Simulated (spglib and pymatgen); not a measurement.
Space group I-4m2 (No. 119); a = b = 5.5648 Å, c = 14.8035 Å, α = β = γ = 90.00°

| atom | site | symmetry | x | y | z |
|---|---|---|---|---|---|
| Ba | 4e | 2mm. | 0.0000 | 0.0000 | 0.3657 |
| Cu | 4f | 2mm. | 0.0000 | 0.5000 | 0.0001 |
| Cu | 2a | -4m2 | 0.0000 | 0.0000 | 0.0000 |
| Br | 2c | -4m2 | 0.0000 | 0.5000 | 0.2500 |
| Cl | 2d | -4m2 | 0.5000 | 0.0000 | 0.2500 |
| O | 8g | ..2 | 0.2430 | 0.2430 | 0.0000 |

Q: Describe the stacking of atomic layers parallel to (101) and the surface mesh of an ideal cut.

A: Surface mesh 5.565 Å × 8.383 Å, angle 109.4°, area 44.00 Å². The stacking repeats (up to a lateral shift) every 5.209 Å. Layers (atoms within 0.1 Å grouped), per mesh:

```
layer  height (Å)  atoms  gap to next (Å)
-----  ----------  -----  ---------------
1            0.00    Cu2             1.28
2            1.28  O2 Br             0.63
3            1.91     Ba             0.70
4            2.60     Cu             0.70
5            3.30     Ba             0.63
6            3.93  Cl O2             1.28
```

Coordinates from mp-1228431 of the Materials Project (computed, not measured). Analysis: spglib and pymatgen, 0.01 Å.
